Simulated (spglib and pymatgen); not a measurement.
```cif
data_Dy8Ni12Si20
_chemical_formula_sum 'Dy8 Si20 Ni12'
_space_group_name_H-M_alt 'Ibam'
_space_group_IT_number 72
_space_group_name_Hall '-I 2 2c'
_cell_length_a 9.52392
_cell_length_b 11.03603
_cell_length_c 5.63481
_cell_angle_alpha 90.000
_cell_angle_beta 90.000
_cell_angle_gamma 90.000
loop_
_space_group_symop_operation_xyz
  'x, y, z'
  '-x, -y, -z'
  '-x, -y, z'
  'x, y, -z'
  'x, -y, -z+1/2'
  '-x, y, z+1/2'
  '-x, y, -z+1/2'
  'x, -y, z+1/2'
  'x+1/2, y+1/2, z+1/2'
  '-x+1/2, -y+1/2, -z+1/2'
  '-x+1/2, -y+1/2, z+1/2'
  'x+1/2, y+1/2, -z+1/2'
  'x+1/2, -y+1/2, -z'
  '-x+1/2, y+1/2, z'
  '-x+1/2, y+1/2, -z'
  'x+1/2, -y+1/2, z'
loop_
_atom_site_label
_atom_site_type_symbol
_atom_site_symmetry_multiplicity
_atom_site_Wyckoff_symbol
_atom_site_fract_x
_atom_site_fract_y
_atom_site_fract_z
_atom_site_occupancy
Dy1 Dy 8 j 0.26378 0.36906 0.00000 1
Si1 Si 4 a 0.00000 0.00000 0.25000 1
Si2 Si 8 g 0.00000 0.26503 0.25000 1
Si3 Si 8 j 0.34916 0.10773 0.00000 1
Ni1 Ni 8 j 0.11337 0.13378 0.00000 1
Ni2 Ni 4 b 0.00000 0.50000 0.25000 1
```

Task: How many optical modes are there at Γ, of which symmetry, and which show in IR and Raman spectra?

Result: Point group mmm, 20 atoms in the primitive cell, 60 modes. Γ = 7Ag + 10B1g + 6B2g + 7B3g + 4Au + 7B1u + 9B2u + 10B3u. Acoustic: B1u + B2u + B3u. IR active: 6B1u + 8B2u + 9B3u. Raman active: 7Ag + 10B1g + 6B2g + 7B3g. Silent: 4Au. (Labels as in phonopy's character tables, standard setting.)

The structure is the DFT-relaxed one (GGA, GGA+U or r2SCAN) of Materials Project entry mp-15205. Analysis: spglib and pymatgen, 0.01 Å.
